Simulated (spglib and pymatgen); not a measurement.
# CuTe2I structure problem

```yaml
crystal:
  lattice:
    - [8.65015, 0.00000, 0.00000]
    - [0.00000, 5.14467, 0.00000]
    - [-5.63456, 0.00000, 11.92447]
  atoms:
    - { symbol: Cu, position: [0.81210, 0.86877, 0.24966] }
    - { symbol: Cu, position: [0.18790, 0.13123, 0.75034] }
    - { symbol: Cu, position: [0.18790, 0.36877, 0.25034] }
    - { symbol: Cu, position: [0.81210, 0.63123, 0.74966] }
    - { symbol: Te, position: [0.71506, 0.52544, 0.34947] }
    - { symbol: Te, position: [0.28494, 0.47456, 0.65053] }
    - { symbol: Te, position: [0.28494, 0.02544, 0.15053] }
    - { symbol: Te, position: [0.71506, 0.97456, 0.84947] }
    - { symbol: Te, position: [0.41538, 0.71250, 0.34793] }
    - { symbol: Te, position: [0.58462, 0.28750, 0.65207] }
    - { symbol: Te, position: [0.58462, 0.21250, 0.15207] }
    - { symbol: Te, position: [0.41538, 0.78750, 0.84793] }
    - { symbol: I, position: [0.09066, 0.11755, 0.38630] }
    - { symbol: I, position: [0.90934, 0.88245, 0.61370] }
    - { symbol: I, position: [0.90934, 0.61755, 0.11370] }
    - { symbol: I, position: [0.09066, 0.38245, 0.88630] }
```

Q: Give it as an XYZ file.

A: 
```xyz
16
Lattice="8.6501 0.0000 0.0000 0.0000 5.1447 0.0000 -5.6346 0.0000 11.9245" Properties=species:S:1:pos:R:3 pbc="T T T"
Cu     5.6181     4.4695     2.9771
Cu    -2.6025     0.6751     8.9474
Cu     0.2148     1.8972     2.9852
Cu     2.8008     3.2475     8.9393
Te     4.2163     2.7032     4.1672
Te    -1.2007     2.4415     7.7572
Te     1.6166     0.1309     1.7950
Te     1.3990     5.0138    10.1295
Te     1.6327     3.6656     4.1489
Te     1.3829     1.4791     7.7756
Te     4.2002     1.0932     1.8134
Te    -1.1846     4.0514    10.1111
I     -1.3924     0.6048     4.6064
I      4.4080     4.5399     7.3180
I      7.2253     3.1771     1.3558
I     -4.2097     1.9676    10.5687
```

The structure is the DFT-relaxed one (GGA, GGA+U or r2SCAN) of Materials Project entry mp-31037. Analysis: spglib and pymatgen, 0.01 Å.
